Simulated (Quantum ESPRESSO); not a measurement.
## A self-consistent single point of Rh (Fm-3m, 1 atom in the cell) with Quantum ESPRESSO

Method of the run: PBE, SSSP 1.1.2 efficiency (PBE) pseudopotentials (plane waves; Quantum ESPRESSO).

The input file:

```fortran
&control
 calculation = 'scf'
 prefix = 'Rh'
 outdir = './tmp'
 pseudo_dir = './'
 tprnfor = .true.
 tstress = .true.
/
&system
 ibrav = 2
 celldm(1) = 7.124634097
 nat = 1
 ntyp = 1
 ecutwfc = 60
 occupations = 'smearing'
 smearing = 'gaussian'
 degauss = 0.0073499
/
&electrons
 conv_thr = 1e-10
/
ATOMIC_SPECIES
Rh   102.9055  Rh_ONCV_PBE-1.0.oncvpsp.upf
ATOMIC_POSITIONS angstrom
Rh    0.000000000    0.000000000    0.000000000
K_POINTS automatic
12 12 12  1 1 1
```

The program printed (abridged):

```
     G-vector sticks info
     --------------------
     sticks:   dense  smooth     PW     G-vecs:    dense   smooth      PW
     Sum         421     421    151                 5769     5769    1139

     bravais-lattice index     =            2
     lattice parameter (alat)  =       7.1246  a.u.
     unit-cell volume          =      90.4123 (a.u.)^3
     number of atoms/cell      =            1
     number of atomic types    =            1
     number of electrons       =        17.00
     number of Kohn-Sham states=           13
     kinetic-energy cutoff     =      60.0000  Ry
     charge density cutoff     =     240.0000  Ry
     scf convergence threshold =      1.0E-10
     mixing beta               =       0.7000
     number of iterations used =            8  plain     mixing
     Exchange-correlation= PBE
                           (   1   4   3   4   0   0   0)

     crystal axes: (cart. coord. in units of alat)
               a(1) = (  -0.500000   0.000000   0.500000 )
               a(2) = (   0.000000   0.500000   0.500000 )
               a(3) = (  -0.500000   0.500000   0.000000 )

     reciprocal axes: (cart. coord. in units 2 pi/alat)
               b(1) = ( -1.000000 -1.000000  1.000000 )
               b(2) = (  1.000000  1.000000  1.000000 )
               b(3) = ( -1.000000  1.000000 -1.000000 )

     ./Rh_ONCV_PBE-1.0.oncvpsp.upf
     Pseudo is Norm-conserving, Zval = 17.0
     Using radial grid of 1442 points,  6 beta functions with:

     atomic species   valence    mass     pseudopotential
     Rh               17.00   102.90550     Rh( 1.00)

     48 Sym. Ops., with inversion, found

   Cartesian axes

     site n.     atom                  positions (alat units)
         1        Rh     tau(   1) = (   0.0000000   0.0000000   0.0000000  )

     number of k points=   182  Gaussian smearing, width (Ry)=  0.0073

     Number of k-points >= 100: set verbosity='high' to print them.

     Dense  grid:     5769 G-vectors     FFT dimensions: (  25,  25,  25)

     Initial potential from superposition of free atoms

     starting charge      16.9996, renormalised to      17.0000

     Self-consistent Calculation

     iteration #  1     ecut=    60.00 Ry     beta= 0.70
     Davidson diagonalization with overlap
     ethr =  1.00E-02,  avg # of iterations =  3.6

     Threshold (ethr) on eigenvalues was too large:
     Diagonalizing with lowered threshold

     Davidson diagonalization with overlap
     ethr =  2.36E-05,  avg # of iterations =  3.4

     total energy              =    -216.92405468 Ry
     estimated scf accuracy    <       0.00456955 Ry

     iteration #  2     ecut=    60.00 Ry     beta= 0.70
     Davidson diagonalization with overlap
     ethr =  2.69E-05,  avg # of iterations =  2.0

     total energy              =    -216.92503586 Ry
     estimated scf accuracy    <       0.00102613 Ry

     iteration #  3     ecut=    60.00 Ry     beta= 0.70
     Davidson diagonalization with overlap
     ethr =  6.04E-06,  avg # of iterations =  2.0

     total energy              =    -216.92524803 Ry
     estimated scf accuracy    <       0.00003023 Ry

     iteration #  4     ecut=    60.00 Ry     beta= 0.70
     Davidson diagonalization with overlap
     ethr =  1.78E-07,  avg # of iterations =  1.7

     total energy              =    -216.92524994 Ry
     estimated scf accuracy    <       0.00000041 Ry

     iteration #  5     ecut=    60.00 Ry     beta= 0.70
     Davidson diagonalization with overlap
     ethr =  2.41E-09,  avg # of iterations =  2.0

     total energy              =    -216.92525005 Ry
     estimated scf accuracy    <          9.2E-09 Ry

     iteration #  6     ecut=    60.00 Ry     beta= 0.70
     Davidson diagonalization with overlap
     ethr =  5.39E-11,  avg # of iterations =  2.0

     End of self-consistent calculation

     Number of k-points >= 100: set verbosity='high' to print the bands.

     the Fermi energy is    24.0415 ev

!    total energy              =    -216.92525005 Ry
     estimated scf accuracy    <          3.3E-11 Ry
     smearing contrib. (-TS)   =      -0.00046667 Ry
     internal energy E=F+TS    =    -216.92478338 Ry

     The total energy is F=E-TS. E is the sum of the following terms:
     one-electron contribution =     -42.29384358 Ry
     hartree contribution      =      33.34796317 Ry
     xc contribution           =     -22.00091145 Ry
     ewald contribution        =    -185.97799151 Ry

     convergence has been achieved in   6 iterations

     Forces acting on atoms (cartesian axes, Ry/au):

     atom    1 type  1   force =     0.00000000    0.00000000    0.00000000

     Total force =     0.000000     Total SCF correction =     0.000000

          total   stress  (Ry/bohr**3)                   (kbar)     P=      132.30
   0.00089939  -0.00000000  -0.00000000          132.30       -0.00       -0.00
  -0.00000000   0.00089939   0.00000000           -0.00      132.30        0.00
  -0.00000000   0.00000000   0.00089939           -0.00        0.00      132.30

   JOB DONE.
```

The run converged in 6 iterations.

The starting cell comes from a database of computed structures (which also holds hypothetical and non-ambient phases and stackings), without a prior relaxation at this level. Its lattice was rescaled by a random factor within 2.5 % of one. Spin polarisation is off. With a pressure of about 13 GPa the cell is away from its equilibrium volume at this level.
